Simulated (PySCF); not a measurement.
Gas-phase reaction: (H2SiO)3 + 3 H3SiSiCl3 = 3 SiCl3OH + 2 c-Si3H6

Energies from PySCF (xtb for GFN2), thermal terms from the rigid-rotor harmonic-oscillator model, ideal gas at 1 bar. † marks an energy on the PBE0/def2-TZVP geometry and frequencies; other levels use their own. All species are closed-shell singlets. B3LYP is the form with VWN-RPA correlation. (H2SiO)3, H3SiSiCl3, SiCl3OH, c-Si3H6: computed as isolated molecules; such fragments, hydroxides, amides, oligomers or adducts are transient or little studied in the gas. The harmonic model lacks anharmonicity and excited electronic states, which grow with temperature; levels with a mode under 35 cm⁻¹ are left out. Internal rotation in H3SiSiCl3, SiCl3OH is treated as a harmonic vibration of one conformer, which makes the entropy rough. Soft modes under 120 cm⁻¹ make the harmonic entropy rough for (H2SiO)3.

ΔH° and ΔS° at 298 K: B3LYP/def2-TZVP† 578 kJ, 191 J/K; GFN2-xTB 1092 kJ, 172 J/K; HF/def2-TZVP† 671 kJ, 191 J/K.

Question: With the heat capacities included, give log10 K (1 bar) at 500, 600, 800, 1000, 1800 K from B3LYP/def2-TZVP†, GFN2-xTB, HF/def2-TZVP†.

Answer: 
```tsv
T (K)	B3LYP/def2-TZVP†	GFN2-xTB	HF/def2-TZVP†
500	-50.2	-105.0	-60.0
600	-40.1	-86.0	-48.3
800	-27.4	-62.1	-33.6
1000	-19.9	-47.9	-24.8
1800	-6.6	-22.7	-9.3
```
